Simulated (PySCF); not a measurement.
Gas-phase reaction: GeH₃ → GeH₂ + H

Computed with PySCF and rigid-rotor harmonic-oscillator thermochemistry at 1 bar. † marks an energy on the PBE0/def2-TZVP geometry and frequencies; other levels use their own. CCSD(T) freezes the core. 6-31G* has spherical d functions here. Open shells (unrestricted): GeH₃ (multiplicity 2), H (multiplicity 2); the rest are closed-shell singlets. B3LYP is the form with VWN-RPA correlation. Ge: all electrons, no relativistic terms. GeH₃, GeH₂: computed as isolated molecules; such fragments, hydroxides, amides, oligomers or adducts are transient or little studied in the gas. CCSD(T) isn't extrapolated to the basis-set limit.

CCSD(T)/def2-TZVPP† gives ΔH°(298 K) = 255 kJ.

Question: What do B3LYP/6-31G*, BLYP/def2-TZVP†, PBE/def2-TZVP† give?

Answer: B3LYP/6-31G*: 240 kJ; BLYP/def2-TZVP†: 231 kJ; PBE/def2-TZVP†: 243 kJ. For scale, ΔH°(298 K) is 255 kJ at this level, 245 kJ at ωB97M-V/def2-TZVP†, and runs from 183 to 278 kJ over the 20 levels computed.
